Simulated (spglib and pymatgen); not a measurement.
# Ho(SiIr)2 in I4/mmm

Space group I4/mmm (No. 139); a = b = 4.0597 Å, c = 9.8837 Å, α = β = γ = 90.00°

| atom | site | symmetry | x | y | z |
|---|---|---|---|---|---|
| Ho | 2a | 4/mmm | 0.0000 | 0.0000 | 0.0000 |
| Si | 4e | 4mm | 0.0000 | 0.0000 | 0.3787 |
| Ir | 4d | -4m2 | 0.0000 | 0.5000 | 0.2500 |

Decompose the zone-centre vibrations into irreducible representations and say which are IR or Raman active.

Point group 4/mmm, 5 atoms in the primitive cell, 15 modes. Γ = A1g + B1g + 2Eg + 3A2u + 3Eu. Acoustic: A2u + Eu. IR active: 2A2u + 2Eu. Raman active: A1g + B1g + 2Eg. Silent: none. (Labels as in phonopy's character tables, standard setting.)

Can this crystal be polar, piezoelectric or chiral, and how many independent tensor components has it?


- Point group = 4/mmm
- Centre of inversion = yes
- Chiral (Sohncke) group = no
- Spontaneous polarisation = forbidden
- Dielectric tensor = 2 independent; non-zero ε11, ε22, ε33
- Piezoelectric tensor = all zero
- Elastic tensor = 6 independent; non-zero C11, C12, C13, C22, C23, C33, C44, C55, C66

(Cartesian frame: a along x, b in the xy plane; Voigt indices.)

The structure is the DFT-relaxed one (GGA, GGA+U or r2SCAN) of Materials Project entry mp-567513. By spglib and pymatgen, symprec 0.01 Å.
